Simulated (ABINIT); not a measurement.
Band structure of a sheet of SnSe₂ (3 atoms in the cell).

```
SnSe2
1.0
    3.81246     0.00000     0.00000
   -1.90623     3.30169     0.00000
    0.00000     0.00000    17.09974
Sn Se
1 2
Direct
  0.99910   0.98688   0.50141
  0.33572   0.67534   0.58580
  0.66518   0.33778   0.41279
```

Computed with PBE, PAW (JTH v2.0 PBE PAW) (plane waves; ABINIT).

Settings: pseudos = [Sn.GGA_PBE-JTH.xml, Se.GGA_PBE-JTH.xml]; ecut = 20 Ha; pawecutdg = 40 Ha; occopt = 7; tsmear = 0.00367493 Ha; ngkpt = 5 5 1; nshiftk = 1; shiftk = 0 0 0; potentials = JTH v2.0 PBE PAW; kptopt = 1; nstep = 50; tolvrs1 = 1e-08; diemac = 20.

The starting cell was generated: these elements placed on a structure prototype, without a prior relaxation; it need not be a known phase or ordering of this composition. Its atoms were displaced at random.

These are the values that this program gave, and no reference: the one-centre exchange-correlation terms come from a truncated expansion.

Task: Predict the gap along the standard path and the places of the band edges.

Result: The gap along the path is 1.05 eV, from a point between Γ and M to M; the smallest direct gap on it is 1.32 eV.

Levels in eV from the top of the valence band on the SCF mesh, bands 10 to 17:
```
point     10     11     12     13    14    15    16    17
-----  -----  -----  -----  -----  ----  ----  ----  ----
Γ      -0.78  -0.62  -0.18  -0.06  1.79  3.05  4.68  4.75
M      -2.57  -2.17  -0.48  -0.25  1.07  4.30  5.87  6.12
K      -3.73  -3.34  -0.65  -0.60  2.45  5.92  6.02  7.18
```
